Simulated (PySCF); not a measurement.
Gas-phase reaction: 3 SiF(OH)₃ + 2 SiF₃ ⇌ 2 SiF₃OH + Si₂O(OH)₆ + SiHF₃

Energies from PySCF, thermal terms from the rigid-rotor harmonic-oscillator model, ideal gas at 1 bar. † marks an energy on the PBE0/def2-TZVP geometry and frequencies; other levels use their own. CCSD(T) freezes the core. 6-31G* has spherical d functions here. Open shells (unrestricted): SiF₃ (multiplicity 2); the rest are closed-shell singlets. B3LYP is the form with VWN-RPA correlation. No R ln 2 is added for the mirror-image form of SiF(OH)₃, Si₂O(OH)₆. SiF(OH)₃, SiF₃OH, Si₂O(OH)₆: computed as isolated molecules; such fragments, hydroxides, amides, oligomers or adducts are transient or little studied in the gas. CCSD(T) isn't extrapolated to the basis-set limit. The harmonic model lacks anharmonicity and excited electronic states, which grow with temperature; levels with a mode under 35 cm⁻¹ are left out. Internal rotation in SiF(OH)₃, SiF₃OH, Si₂O(OH)₆ is treated as a harmonic vibration of one conformer, which makes the entropy rough. Warning, point group unlike the PBE0 one: SiF(OH)₃ (B3LYP/6-31G*).

ΔH° and ΔS° at 298 K: B3LYP/6-31G* -524 kJ, -240 J/K; B3LYP/def2-TZVP† -492 kJ, -186 J/K; CCSD(T)/def2-SVP† -529 kJ, -186 J/K.

### Question
With the heat capacities included, give log10 K (1 bar) at 500, 600, 800, 1400, 1600 K from B3LYP/6-31G*, B3LYP/def2-TZVP†, CCSD(T)/def2-SVP†.

### Answer
| T (K) | B3LYP/6-31G* | B3LYP/def2-TZVP† | CCSD(T)/def2-SVP† |
|---|---|---|---|
| 500 | 42.2 | 41.7 | 45.5 |
| 600 | 33.0 | 33.1 | 36.3 |
| 800 | 21.7 | 22.4 | 24.8 |
| 1400 | 7.1 | 8.8 | 10.2 |
| 1600 | 4.7 | 6.6 | 7.8 |
